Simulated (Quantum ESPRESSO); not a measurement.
Field gradients of Rb2TiCl6 from a PBE PAW density (pw.x of a modified build of Quantum ESPRESSO, JTH datasets) with the all-electron reconstruction of Petrilli and co-workers. The input of pw.x:

```
&CONTROL
  calculation = 'scf'
  prefix = 'x'
  pseudo_dir = './pseudo'
  outdir = './out'
  tprnfor = .true.
/
&SYSTEM
  ibrav = 0
  nat = 9
  ntyp = 3
  ecutwfc = 50
  ecutrho = 200
  occupations = 'fixed'
  nbnd = 40
/
&ELECTRONS
  conv_thr = 1e-11
/
ATOMIC_SPECIES
Rb 85.468 Rb.GGA_PBE-JTH.UPF
Ti 47.867 Ti.GGA_PBE-JTH.UPF
Cl 35.450 Cl.GGA_PBE-JTH.UPF
CELL_PARAMETERS angstrom
    0.000000000000     4.946475600000     5.096368800000
    4.946475600000     0.000000000000     5.096368800000
    4.946475600000     4.946475600000     0.000000000000
ATOMIC_POSITIONS crystal
Rb     0.250000000000     0.250000000000     0.250000000000
Rb     0.750000000000     0.750000000000     0.750000000000
Ti     0.000000000000     0.000000000000     0.000000000000
Cl     0.767960462800     0.767960462800     0.232039537200
Cl     0.232039537200     0.232039537200     0.767960462800
Cl     0.237835495100     0.762164504900     0.762164504900
Cl     0.762164504900     0.237835495100     0.237835495100
Cl     0.762164504900     0.237835495100     0.762164504900
Cl     0.237835495100     0.762164504900     0.237835495100
K_POINTS automatic
4 4 4 0 0 0
```
The cell was made here from a computed Materials Project entry: strained by +2 % along the cube axis and by -1 % across it, atoms relaxed (PBE without dispersion, pw.x of Quantum ESPRESSO, symmetry kept). The parent is Rb2TiCl6 in Fm-3m; whether this form has been observed was not checked. Stability against distortions was not tested. The run has no spin polarisation.

Vzz is the sum of three terms, each taken along its main axis: the smooth valence density, the ions (nucleus and frozen core) with the augmentation charges of all other spheres, and the all-electron minus smooth density in the atom's own sphere. The split hangs on the datasets.  Cores are frozen. Against all-electron runs on small test molecules, this scheme's |Vzz| missed by −3 to −9 % on Cl. Ti had no test against all-electron runs.

```
site                    smooth valence density  ions and other spheres  own sphere  Vzz (a.u.)
----------------------  ----------------------  ----------------------  ----------  ----------
Ti (atom 3)                              0.006                  -0.004         [?]         [?]
Cl1 (atoms 4, 5)                        -0.070                   0.124         [?]         [?]
Cl2 (atoms 6, 7, 8, 9)                  -0.077                   0.130         [?]         [?]
```

Question: Complete the blanks.

Answer: 
- Ti (atom 3), own sphere: 0.055
- Ti (atom 3), Vzz (a.u.): 0.057
- Cl1 (atoms 4, 5), own sphere: 0.710
- Cl1 (atoms 4, 5), Vzz (a.u.): 0.764
- Cl2 (atoms 6, 7, 8, 9), own sphere: 0.686
- Cl2 (atoms 6, 7, 8, 9), Vzz (a.u.): 0.738
